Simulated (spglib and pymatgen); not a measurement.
Space group C2/c (No. 15); a = 14.8506 Å, b = 13.3254 Å, c = 6.9193 Å, α = γ = 90.00°, β = 117.02°

```csv
atom,site,symmetry,x,y,z
Na,8f,1,0.0982,0.0865,0.1283
Na,4e,2,0.0000,0.2815,0.2500
Na,4e,2,0.0000,0.5712,0.2500
Mn,8f,1,0.3199,0.2363,0.2452
Mn,8f,1,0.2093,0.4265,0.2974
S,8f,1,0.1139,0.1136,0.5468
S,8f,1,0.1371,0.2818,0.0553
S,8f,1,0.1429,0.5754,0.0643
```

Primitive lattice vectors (Å):
```
 7.4253  -6.6627   0.0000
 7.4253   6.6627   0.0000
-3.1435   0.0000   6.1640
```

Question: Compute the reciprocal basis b1, b2, b3 (a_i·b_j = 2π δ_ij).

Answer: rows in 1/Å:
```
 0.4231  -0.4715   0.2158
 0.4231   0.4715   0.2158
 0.0000   0.0000   1.0193
```

Zone volume 0.4067 Å⁻³.

Question: Reduce the Γ-centred 5×5×7 Monkhorst–Pack mesh by symmetry and time reversal: how many points are left?

Answer: 54 of 175.

The structure is the DFT-relaxed one (GGA, GGA+U or r2SCAN) of Materials Project entry mp-28079. Worked out with spglib and pymatgen to 0.01 Å.
